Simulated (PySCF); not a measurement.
Gas-phase reaction: GaCl3 + 2 H = GaHCl2 + HCl

Computed with PySCF and rigid-rotor harmonic-oscillator thermochemistry at 1 bar. † marks an energy on the PBE0/def2-TZVP geometry and frequencies; other levels use their own. CCSD(T) freezes the core. Open shells (unrestricted): H (multiplicity 2); the rest are closed-shell singlets. Ga: all electrons, no relativistic terms. GaHCl2: computed as isolated molecules; such fragments, hydroxides, amides, oligomers or adducts are transient or little studied in the gas. CCSD(T) isn't extrapolated to the basis-set limit; its ΔH°(298 K) is -321.1 kJ in def2-SVP and -344.7 kJ in def2-TZVPP. The harmonic model lacks anharmonicity and excited electronic states, which grow with temperature; levels with a mode under 35 cm⁻¹ are left out.

```tsv
level	ΔE electronic, kJ	ΔH°(298 K), kJ	ΔS°(298 K), J/K	ΔG°(1400 K), kJ
CCSD(T)/def2-SVP†	-346	-321	-68	-204
HF/def2-TZVP†	-267	-242	-68	-124
M06-2X/def2-TZVP†	-351	-326	-68	-208
PBE/def2-SVP	-347	-322	-69	-205
PBE0/def2-SVP†	-348	-322	-68	-205
ωB97M-V/def2-TZVP†	-369	-343	-68	-226
```
ΔH° is lowest at ωB97M-V/def2-TZVP† and highest at HF/def2-TZVP†. No reference value is set beside these.
